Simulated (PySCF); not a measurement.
Gas-phase reaction: 2 TiCl3OH + 2 ClO = TiCl4.H2O + 3 O + TiCl4

Energies from PySCF, thermal terms from the rigid-rotor harmonic-oscillator model, ideal gas at 1 bar. † marks an energy on the PBE0/def2-TZVP geometry and frequencies; other levels use their own. 6-31G* has spherical d functions here. Open shells (unrestricted): ClO (multiplicity 2), O (multiplicity 3); the rest are closed-shell singlets. Spin-orbit splitting is ignored; it lowers the true energy and changes the entropy of ClO, O. B3LYP is the form with VWN-RPA correlation. Adducts (TiCl4.H2O) have no counterpoise correction, and HF, PBE, BLYP, B3LYP and PBE0 lack dispersion. TiCl3OH, TiCl4.H2O: computed as isolated molecules; such fragments, hydroxides, amides, oligomers or adducts are transient or little studied in the gas.

```tsv
level	ΔH°(298 K), kJ
B3LYP/6-31G*	547
B3LYP/def2-TZVP†	(withheld)
BLYP/def2-TZVP†	(withheld)
M06-2X/def2-TZVP†	(withheld)
PBE/def2-SVP	(withheld)
PBE0/def2-QZVP†	568
PBE0/def2-SVP†	499
LDA/def2-TZVP†	878
ωB97M-V/def2-TZVP†	560
```

Question: Some entries are withheld; supply them.

Answer: 
- B3LYP/def2-TZVP†, ΔH°(298 K), kJ: 584
- BLYP/def2-TZVP†, ΔH°(298 K), kJ: 670
- M06-2X/def2-TZVP†, ΔH°(298 K), kJ: 540
- PBE/def2-SVP, ΔH°(298 K), kJ: 646
